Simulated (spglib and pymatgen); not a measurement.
**LiH3O2: one structure**

Consider the following.

```xyz
12
Lattice="3.2500 0.0000 0.0000 -1.4359 5.3895 0.0000 -1.4248 -1.0015 5.4062" Properties=species:S:1:pos:R:3 pbc="T T T"
Li    -2.1349     2.6895     4.5957
Li     2.5242     1.6986     0.8106
H     -0.6482     3.5105     2.8197
H      1.0375     0.8775     2.5865
H     -0.3726     4.5525     4.0085
H      0.7619    -0.1645     1.3977
H      1.3145     3.6925     1.2757
H     -0.9251     0.6955     4.1305
O     -0.5124     3.5516     3.8225
O      0.9018     0.8365     1.5838
O     -0.9675     3.6505     1.1600
O      1.3568     0.7376     4.2462
```

Question: Find the space group, the conventional cell and the occupied Wyckoff positions.

Answer: Triclinic, point group -1, Pearson symbol aP12; the primitive cell holds 12 atoms. Sites, in one of the equivalent choices of origin:

Space group P-1 (No. 2); a = 3.250 Å, b = 5.577 Å, c = 5.680 Å, α = 96.07°, β = 104.53°, γ = 104.92°

```json
[
 {"atom": "Li", "site": "2i", "symmetry": "1", "x": "0.9940", "y": "0.3430", "z": "0.1499"},
 {"atom": "H", "site": "2i", "symmetry": "1", "x": "0.6402", "y": "0.2517", "z": "0.4784"},
 {"atom": "H", "site": "2i", "symmetry": "1", "x": "0.3555", "y": "0.0175", "z": "0.2585"},
 {"atom": "H", "site": "2i", "symmetry": "1", "x": "0.1700", "y": "0.2710", "z": "0.7640"},
 {"atom": "O", "site": "2i", "symmetry": "1", "x": "0.4985", "y": "0.2096", "z": "0.2930"},
 {"atom": "O", "site": "2i", "symmetry": "1", "x": "0.1133", "y": "0.7172", "z": "0.2146"}
]
```

Coordinates from mp-625211 of the Materials Project (computed, not measured). (spglib and pymatgen; tolerance 0.01 Å.)
